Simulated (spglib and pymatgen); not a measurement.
```
CELL_PARAMETERS angstrom
      9.88716     0.00000     0.00000
     -4.94358     8.56253     0.00000
      0.00000     0.00000     3.90244
ATOMIC_POSITIONS crystal
  Dy 0.00000 0.00000 0.75700
  Dy 0.33333 0.66667 0.25070
  As 0.66667 0.33333 0.51850
  As 0.54790 0.92750 0.75480
  As 0.07250 0.62040 0.75480
  As 0.37960 0.45210 0.75480
  As 0.78490 0.73860 0.25390
  As 0.26140 0.04630 0.25390
  As 0.95370 0.21510 0.25390
  Rh 0.28510 0.88510 0.75330
  Rh 0.11490 0.40000 0.75330
  Rh 0.60000 0.71490 0.75330
  Rh 0.04860 0.78200 0.25510
  Rh 0.21800 0.26660 0.25510
  Rh 0.73340 0.95140 0.25510
  Rh 0.78090 0.18280 0.75880
  Rh 0.81720 0.59810 0.75880
  Rh 0.40190 0.21910 0.75880
  Rh 0.55260 0.48220 0.25020
  Rh 0.51780 0.07040 0.25020
  Rh 0.92960 0.44740 0.25020
```

Q: Compute the reciprocal basis b1, b2, b3 (a_i·b_j = 2π δ_ij).

A: rows in 1/Å:
```
0.6355  0.3669  0.0000
0.0000  0.7338  0.0000
0.0000  0.0000  1.6101
```

Zone volume 0.7508 Å⁻³.

Q: Reduce the Γ-centred 3×3×6 Monkhorst–Pack mesh by symmetry and time reversal: how many points are left?

A: 16 of 54.

Coordinates from mp-1225463 of the Materials Project (computed, not measured). By spglib and pymatgen, symprec 0.01 Å.
